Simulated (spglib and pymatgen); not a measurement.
```cif
data_Na12P8W2
_chemical_formula_sum 'Na12 P8 W2'
_space_group_name_H-M_alt 'P63mc'
_space_group_IT_number 186
_space_group_name_Hall 'P 6c -2c'
_cell_length_a 9.09997
_cell_length_b 9.09997
_cell_length_c 7.13123
_cell_angle_alpha 90.000
_cell_angle_beta 90.000
_cell_angle_gamma 120.000
loop_
_atom_site_label
_atom_site_type_symbol
_atom_site_symmetry_multiplicity
_atom_site_Wyckoff_symbol
_atom_site_fract_x
_atom_site_fract_y
_atom_site_fract_z
_atom_site_occupancy
Na1 Na 6 c 0.14772 0.29545 0.28523 1
Na2 Na 6 c 0.53268 0.06535 0.10793 1
P1 P 6 c 0.38883 0.19442 0.39371 1
P2 P 2 b 0.33333 0.66667 0.31840 1
W1 W 2 b 0.66667 0.33333 0.49589 1
```

### Question
Describe the stacking of atomic layers parallel to (100) and the surface mesh of an ideal cut.

### Answer
Surface mesh 7.131 Å × 9.100 Å, angle 90.0°, area 64.89 Å². The stacking repeats (up to a lateral shift) every 7.881 Å. Layers (atoms within 0.1 Å grouped), per mesh:

| layer | height (Å) | atoms | gap to next (Å) |
|---|---|---|---|
| 1 | 0.00 | Na | 0.65 |
| 2 | 0.65 | Na2 | 0.37 |
| 3 | 1.02 | P2 | 0.80 |
| 4 | 1.81 | Na | 0.30 |
| 5 | 2.11 | P W | 0.44 |
| 6 | 2.55 | P | 0.62 |
| 7 | 3.17 | Na2 | 0.52 |
| 8 | 3.68 | Na2 | 0.62 |
| 9 | 4.30 | P | 0.44 |
| 10 | 4.74 | P W | 0.30 |
| 11 | 5.04 | Na | 0.80 |
| 12 | 5.83 | P2 | 0.37 |
| 13 | 6.20 | Na2 | 0.65 |
| 14 | 6.85 | Na | 1.03 |

Structure: Materials Project mp-9007, relaxed with DFT. (spglib and pymatgen; tolerance 0.01 Å.)
